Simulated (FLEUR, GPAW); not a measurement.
A FLEUR input for a self-consistent single point of V₃Re (P1, 4 atoms in the cell) (DFT, LDA (Perdew-Zunger), all-electron FLAPW (FLEUR), scalar-relativistic valence):

Input of the input generator:

```
scf V3Re
&input film=f /
0.0000000000 3.0014500000 3.0014500000
3.0014500000 -0.0000000000 3.0014500000
3.0014500000 3.0014500000 -0.0000000000
1.8897261246
1.0 1.0 1.0

4
23 0.7678110000 0.7488080000 0.7475770000
23 0.2572990000 0.2470980000 0.2507260000
23 -0.0150890000 -0.0053160000 -0.0045910000
75 0.4899790000 0.5094090000 0.5062880000

&comp jspins=1 /
&exco xctyp='pz' /
&kpt div1=5 div2=5 div3=5 /
&end /
```

```xml
<?xml version="1.0" encoding="UTF-8" standalone="no"?>
<fleurInput fleurInputVersion="0.39">
   <comment>
      scf V3Re                                                                                            
   </comment>
   <calculationSetup>
      <cutoffs Kmax="3.6" Gmax="14.4" GmaxXC="14.4" numbands="0"/>
      <scfLoop itmax="80" minDistance="0.00001" maxIterBroyd="15" imix="Anderson" alpha="0.05" precondParam="0.0" spinf="2.0"/>
      <coreElectrons ctail="T" frcor="F" kcrel="0" coretail_lmax="0"/>
      <xcFunctional name="pz" relativisticCorrections="F"/>
      <magnetism jspins="1"/>
      <soc l_soc="F" theta="0.0" phi="0.0" spav="F"/>
      <expertModes spex="0" secvar="F"/>
      <geometryOptimization l_f="T" forcealpha="1.0" forcemix="BFGS" epsdisp="0.00001" epsforce="0.00001"/>
      <ldaU l_linMix="F" mixParam="0.05" spinf="1.0"/>
   </calculationSetup>
   <cell>
      <bzIntegration valenceElectrons="54.0" mode="gauss" fermiSmearingEnergy="0.00367493">
         <kPointListSelection listName="default-1"/>
         <!-- k-points included here -->
         <xi:include xmlns:xi="http://www.w3.org/2001/XInclude" href="kpts.xml"> </xi:include>
      </bzIntegration>
      <!-- symmetry operations included here -->
      <xi:include xmlns:xi="http://www.w3.org/2001/XInclude" href="sym.xml"> </xi:include>
      <bulkLattice scale="1.0">
         <bravaisMatrix>
            <row-1>    0.0000000000000000     5.6719184766806698     5.6719184766806698</row-1>
            <row-2>    5.6719184766806698     0.0000000000000000     5.6719184766806698</row-2>
            <row-3>    5.6719184766806698     5.6719184766806698     0.0000000000000000</row-3>
         </bravaisMatrix>
      </bulkLattice>
   </cell>
   <atomSpecies>
      <species name="Vanadium (V)" element="V" atomicNumber="23">
         <mtSphere radius="2.17" gridPoints="751" logIncrement="0.016"/>
         <atomicCutoffs lmax="8" lnonsphr="6"/>
         <electronConfig flipSpins="F">
            <coreConfig>(1s1/2) (2s1/2) (2p1/2) (2p3/2)</coreConfig>
            <valenceConfig>(3s1/2) (3p1/2) (3p3/2) (4s1/2) (3d3/2) (3d5/2)</valenceConfig>
            <stateOccupation state="(3d3/2)" spinUp="0.6" spinDown="0.6"/>
            <stateOccupation state="(3d5/2)" spinUp="0.9" spinDown="0.9"/>
         </electronConfig>
         <energyParameters s="4" p="4" d="3" f="4"/>
         <lo type="SCLO" l="0" n="3" eDeriv="0"/>
         <lo type="SCLO" l="1" n="3" eDeriv="0"/>
      </species>
      <species name="Rhenium (Re)" element="Re" atomicNumber="75">
         <mtSphere radius="2.24" gridPoints="773" logIncrement="0.017"/>
         <atomicCutoffs lmax="8" lnonsphr="6"/>
         <electronConfig flipSpins="F">
            <coreConfig>(1s1/2) (2s1/2) (2p1/2) (2p3/2) (3s1/2) (3p1/2) (3p3/2) (4s1/2) (3d3/2) (3d5/2) (4p1/2) (4p3/2) (4d3/2) (4d5/2) (4f5/2) (4f7/2)</coreConfig>
            <valenceConfig>(5s1/2) (5p1/2) (5p3/2) (6s1/2) (5d3/2) (5d5/2)</valenceConfig>
            <stateOccupation state="(5d3/2)" spinUp="1.0" spinDown="1.0"/>
            <stateOccupation state="(5d5/2)" spinUp="1.5" spinDown="1.5"/>
         </electronConfig>
         <energyParameters s="6" p="6" d="5" f="5"/>
         <lo type="SCLO" l="0" n="5" eDeriv="0"/>
         <lo type="SCLO" l="1" n="5" eDeriv="0"/>
      </species>
   </atomSpecies>
   <atomGroups>
      <atomGroup species="Vanadium (V)">
         <relPos label="                   1">-.2321890000 -.2511920000 -.2524230000</relPos>
         <force calculate="T" relaxXYZ="TTT"/>
      </atomGroup>
      <atomGroup species="Vanadium (V)">
         <relPos label="                   2">.2572990000 .2470980000 .2507260000</relPos>
         <force calculate="T" relaxXYZ="TTT"/>
      </atomGroup>
      <atomGroup species="Vanadium (V)">
         <relPos label="                   3">-.0150890000 -.0053160000 -.0045910000</relPos>
         <force calculate="T" relaxXYZ="TTT"/>
      </atomGroup>
      <atomGroup species="Rhenium (Re)">
         <relPos label="                   4">.4899790000 -.4905910000 -.4937120000</relPos>
         <force calculate="T" relaxXYZ="TTT"/>
      </atomGroup>
   </atomGroups>
   <output dos="F" band="F" slice="F">
      <checks vchk="F" cdinf="F"/>
      <bandDOS minEnergy="-.5*Htr" maxEnergy="0.5*Htr" sigma="0.015" storeEVData="T"/>
      <vacuumDOS vacdos="F" integ="F" star="F" nstars="0" locx1="0.0" locy1="0.0" locx2="0.0" locy2="0.0" nstm="0" tworkf="0.0"/>
      <unfoldingBand unfoldBand="F" supercellX="1" supercellY="1" supercellZ="1"/>
      <plotting iplot="0" polar="F">
         <plot TwoD="T" vec1="  1.0  0.0  0.0" vec2="  0.0  1.0  0.0" vec3="  0.0  0.0  1.0" zero="  0.0  0.0  0.0" file="plot"/>
      </plotting>
      <chargeDensitySlicing numkpt="0" minEigenval="0.0" maxEigenval="0.0" nnne="0" pallst="F"/>
      <specialOutput eonly="F"/>
      <magneticCircularDichroism mcd="F" energyLo="-10.0" energyUp="0.0"/>
   </output>
  <!-- We include the file relax.xml here to enable relaxations (see documentation) -->
  <xi:include xmlns:xi="http://www.w3.org/2001/XInclude" href="relax.xml"> <xi:fallback/> </xi:include>
</fleurInput>
```

**Question.** Give the GPAW input for the same structure, mesh, smearing and functional.

**Answer.** This is the input that was run; spellings and numerical settings could be chosen otherwise.

```python
from ase import Atoms
from ase.units import GPa
from gpaw import GPAW

atoms = Atoms(['V', 'V', 'V', 'Re'],
              cell=[[0.000000, 3.001450, 3.001450],
                    [3.001450, 0.000000, 3.001450],
                    [3.001450, 3.001450, 0.000000]],
              scaled_positions=[[0.767811, 0.748808, 0.747577],
                                [0.257299, 0.247098, 0.250726],
                                [-0.015089, -0.005316, -0.004591],
                                [0.489979, 0.509409, 0.506288]],
              pbc=True)

calc = GPAW(mode={'name': 'pw', 'ecut': 800},
            xc='LDA',
            kpts=(5, 5, 5),
            occupations={'name': 'methfessel-paxton', 'width': 0.1, 'order': 0},
            nbands=-8,
            convergence={'density': 1e-05, 'energy': 1e-05},
            symmetry={'symmorphic': False, 'tolerance': 0.0005},
            maxiter=100)

atoms.calc = calc

energy = atoms.get_potential_energy()
print('Energy (eV):', round(energy, 6))
forces = atoms.get_forces()
print('Forces (eV/Ang):')
print(forces.round(5))
stress = atoms.get_stress()
print('Stress (GPa, Voigt):', (stress / GPa).round(4))
```

Basis settings and potentials, where a program has them, do not carry over. This input uses DFT LDA (Perdew-Wang 92), plane waves, GPAW PAW datasets LDA (gpaw-data 1.0.1). LDA parametrisations can differ slightly between programs.

The starting cell comes from a database of computed structures (which also holds hypothetical and non-ambient phases and stackings), without a prior relaxation at this level. Its atoms were displaced at random from the sites of space group no. 225.
